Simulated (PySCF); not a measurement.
Gas-phase reaction: GeO + F₂O = GeO₂ + F₂

Computed with PySCF and rigid-rotor harmonic-oscillator thermochemistry at 1 bar. † marks an energy on the PBE0/def2-TZVP geometry and frequencies; other levels use their own. CCSD(T) freezes the core. 6-31G* has spherical d functions here. All species are closed-shell singlets. B3LYP is the form with VWN-RPA correlation. Ge: all electrons, no relativistic terms. GeO₂: computed as isolated molecules; such fragments, hydroxides, amides, oligomers or adducts are transient or little studied in the gas. CCSD(T) isn't extrapolated to the basis-set limit; its ΔH°(298 K) is -63.5 kJ in def2-SVP and -84.2 kJ in def2-TZVPP. The harmonic model lacks anharmonicity and excited electronic states, which grow with temperature; levels with a mode under 35 cm⁻¹ are left out. Warning, large T1 diagnostic: GeO, GeO₂ (CCSD(T)/def2-SVP†, CCSD(T)/def2-TZVPP†).

```
level                ΔE electronic, kJ  ΔH°(298 K), kJ  ΔS°(298 K), J/K  ΔG°(1800 K), kJ
-------------------  -----------------  --------------  ---------------  ---------------
B3LYP/def2-TZVP†                   -55             -54              -23              -20
BLYP/def2-TZVP†                    -54             -53              -23              -19
CCSD(T)/def2-SVP†                  -64             -63              -23              -30
CCSD(T)/def2-TZVPP†                -85             -84              -23              -50
HF/6-31G*                          -28             -29              -22                1
M06-2X/def2-TZVP†                  -79             -78              -23              -44
PBE/def2-TZVP†                     -61             -60              -23              -26
PBE0/def2-SVP†                     -46             -45              -23              -11
PBE0/def2-TZVP                     -63             -62              -23              -28
LDA/def2-TZVP†                     -56             -55              -23              -21
ωB97M-V/def2-TZVP†                 -51             -50              -23              -16
```
ΔH° is lowest at CCSD(T)/def2-TZVPP† and highest at HF/6-31G*. No reference value is set beside these.
